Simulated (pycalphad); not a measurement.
Computed with pycalphad from the COST 507 light-alloy database (1999), at 1 atm. These are 1990s assessments: newer ones move some temperatures and phases. Amounts are mole fractions of atoms.

**Question.** Give the equilibrium state of Al-1.27Mg-2.6Cu (at.%) at 547 °C.

**Answer.** fcc, fraction 0.951, with 1.1 Mg, 2.0 Cu at.%; liquid, fraction 0.049, with 4.2 Mg, 14.8 Cu at.%.

**Question.** Give the equilibrium state of Al-1.27Mg-2.6Cu (at.%) at 427 °C.

**Answer.** fcc, fraction 0.949, with 1.3 Mg, 0.98 Cu at.%; ALCU_THETA, fraction 0.051, with no Mg, 32.7 Cu at.%.

Database names, with the compositions (at.%) that they take in these runs: ALCU_THETA: Al 67 Cu 32. An entry "none" or "no" means that the model of the phase leaves that element out.
